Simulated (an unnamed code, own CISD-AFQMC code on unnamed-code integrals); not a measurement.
C2H2, SMILES `[C]=C` (lower singlet) (charge 0, multiplicity 1). This singlet lies 1.44 eV below the relaxed triplet at the level frozen-core full CI/6-31g // B3LYP-D3(BJ)/def2-TZVP (unnamed code).

Z-matrix (Å, degrees):
```
C
C 1 1.2908
H 1 1.0874 2 120.46
H 1 1.0874 3 119.08 2 -180.00
```
Charge 0, spin multiplicity 1.

Frozen-core energies in cc-pVTZ from the unnamed code at a geometry from B3LYP-D3(BJ)/def2-TZVP; the HF reference has <S^2> = 0.00 (restricted, and unstable towards unrestricted orbitals) and the T1 diagnostic is 0.017.

```
level  energy (Ha)
-----  -----------
HF       -76.79393
MP2      -77.07596
CCSD     -77.10262
```

Task: Estimate the energies of CCSD(T), CCSDT, phaseless AFQMC, CISD trial (own CISD-AFQMC code on the unnamed code integrals; ±0.39 mHa) and CCSDT(Q), and give each level's difference from CCSDT(Q).

Result: 
```json
[
 {"level": "MP2", "energy (Ha)": "-77.07596", "difference from CCSDT(Q) (mHa)": "42.36"},
 {"level": "CCSD", "energy (Ha)": "-77.10262", "difference from CCSDT(Q) (mHa)": "15.70"},
 {"level": "CCSD(T)", "energy (Ha)": "-77.11674", "difference from CCSDT(Q) (mHa)": "1.58"},
 {"level": "CCSDT", "energy (Ha)": "-77.11753", "difference from CCSDT(Q) (mHa)": "0.79"},
 {"level": "phaseless AFQMC, CISD trial (own CISD-AFQMC code on the unnamed code integrals; ±0.39 mHa)", "energy (Ha)": "-77.11743", "difference from CCSDT(Q) (mHa)": "0.89"},
 {"level": "CCSDT(Q)", "energy (Ha)": "-77.11832", "difference from CCSDT(Q) (mHa)": "0.00"}
]
```
